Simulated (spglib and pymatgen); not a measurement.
**Gd$_{2}$S$_{2}$O: one structure**

Space group P2₁/c (No. 14); a = 8.3550 Å, b = 6.9994 Å, c = 6.9278 Å, α = 90.00°, β = 99.22°, γ = 90.00°

| atom | site | symmetry | x | y | z |
|---|---|---|---|---|---|
| Gd | 4e | 1 | 0.1376 | 0.0545 | 0.2508 |
| Gd | 4e | 1 | 0.5776 | 0.1402 | 0.3173 |
| S | 4e | 1 | 0.3214 | 0.3612 | 0.4298 |
| S | 4e | 1 | 0.0776 | 0.7236 | 0.0297 |
| O | 4e | 1 | 0.6171 | 0.4130 | 0.1491 |

### Question
List the spots of the zero-order Laue zone for the beam along [111].

### Answer
one of each Friedel pair, out to 0.62 1/Å (kinematic intensities, thin crystal, no double diffraction; above 0.5 % of the strongest):

```json
[
 {"hkl": "1 -1 0", "g (1/Å)": "0.187", "d (Å)": "5.336", "I (%)": "0.9"},
 {"hkl": "0 1 -1", "g (1/Å)": "0.204", "d (Å)": "4.891", "I (%)": "5.2"},
 {"hkl": "2 -1 -1", "g (1/Å)": "0.299", "d (Å)": "3.347", "I (%)": "100"},
 {"hkl": "1 1 -2", "g (1/Å)": "0.331", "d (Å)": "3.025", "I (%)": "13"},
 {"hkl": "2 0 -2", "g (1/Å)": "0.349", "d (Å)": "2.867", "I (%)": "3.6"},
 {"hkl": "1 -2 1", "g (1/Å)": "0.351", "d (Å)": "2.846", "I (%)": "19"},
 {"hkl": "2 -2 0", "g (1/Å)": "0.375", "d (Å)": "2.668", "I (%)": "11"},
 {"hkl": "0 2 -2", "g (1/Å)": "0.409", "d (Å)": "2.446", "I (%)": "73"},
 {"hkl": "3 -2 -1", "g (1/Å)": "0.467", "d (Å)": "2.140", "I (%)": "100"},
 {"hkl": "2 1 -3", "g (1/Å)": "0.487", "d (Å)": "2.052", "I (%)": "22"},
 {"hkl": "1 2 -3", "g (1/Å)": "0.521", "d (Å)": "1.918", "I (%)": "12"},
 {"hkl": "2 -3 1", "g (1/Å)": "0.525", "d (Å)": "1.906", "I (%)": "21"},
 {"hkl": "1 -3 2", "g (1/Å)": "0.543", "d (Å)": "1.840", "I (%)": "0.8"},
 {"hkl": "4 -2 -2", "g (1/Å)": "0.597", "d (Å)": "1.674", "I (%)": "27"},
 {"hkl": "0 3 -3", "g (1/Å)": "0.613", "d (Å)": "1.630", "I (%)": "18"},
 {"hkl": "4 -1 -3", "g (1/Å)": "0.616", "d (Å)": "1.622", "I (%)": "9.2"}
]
```

Coordinates from mp-561849 of the Materials Project (computed, not measured). Analysis: spglib and pymatgen, 0.01 Å.
